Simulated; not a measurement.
Consider GeSO (1T monolayer (Janus)).

The cell holds 3 atoms: 1 Ge, 1 O and 1 S. Its edges and angles: a = 3.124 Å, b = 3.124 Å, c = 27.900 Å, α = 90.0°, β = 90.0°, γ = 120.0°. Vacuum lies along c.

```
Ge O S
1.0
     3.12423    0.00000    0.00000
    -1.56211    2.70566    0.00000
     0.00000    0.00000   27.90000
Ge O S
1 1 1
Cartesian
  0.0000 0.0000 14.2081
  0.0000 1.8038 15.1143
  1.5621 0.9019 12.7857
```

The structure was relaxed with LDA. The runs that relaxed it are not among those shown.

Gaps computed with an electronic-structure code without a self-energy: LDA 0.46 eV, r2SCAN 0.97 eV and PBE0 2.26 eV.

Question: Estimate the G0W0@LDA gap with 6×6×1 mesh, 457 empty bands, screening to 90 eV, PAW set soft_1 files.

About 1.92 eV: on its mesh the run moves the gap from 0.45 eV by +1.46 eV. Among the scalar-relativistic levels given, PBE0 is nearest (+0.34 eV). Bands and cutoff are finite, so the gap is not at the basis limit. The miss can reach some tenths of an eV and take either sign; the mesh is an error of its own. The mesh in the plane is coarse for a sheet; gap and any exciton binding can still move on denser ones. The many-body steps are scalar-relativistic: spin-orbit coupling is not in them. The program marks a band-edge row as in doubt, so the gap is less sure than its digits.

Measured cost of this study's runs, whether or not they are used above (GeSO, 3 atoms), all on 4 threads of Arm Neoverse V1, shared host:

| run | level | k-mesh | cutoff | empty bands | screening cutoff | frequencies | wall time |
| --- | --- | --- | --- | --- | --- | --- | --- |
| SCF and bands | LDA | 9×9×1 | 420 eV | – | – | – | 4 s |
| G0W0 | LDA | 6×6×1 | 420 eV | 457 | 90 eV | contour deformation | 3.6 min |
| SCF and bands | r2SCAN | 9×9×1 | 500 eV | – | – | – | 6.5 s |
| SCF and bands | PBE0 | 6×6×1 | 420 eV | – | – | – | 38 s |

[Paths, hosts, dates, memory and timing lines, banners, echoed tables and standing remarks are left out of the program output.]

[Logs are printed without paths, hosts, clocks, repeated set-up lines and the standing remarks that a program may print on its own settings, such as how far it seeks lower states.]

[Runs of the session that timed out or met a known fault of the program may be left out.]

[Cells called generated may have been cut or substituted from an entry of the Crystallography Open Database or the Materials Project.]

[Hosts, paths, dates, database ids (printed as entryN), source tags and the programs' standing remarks are cut or masked in the printed files.]
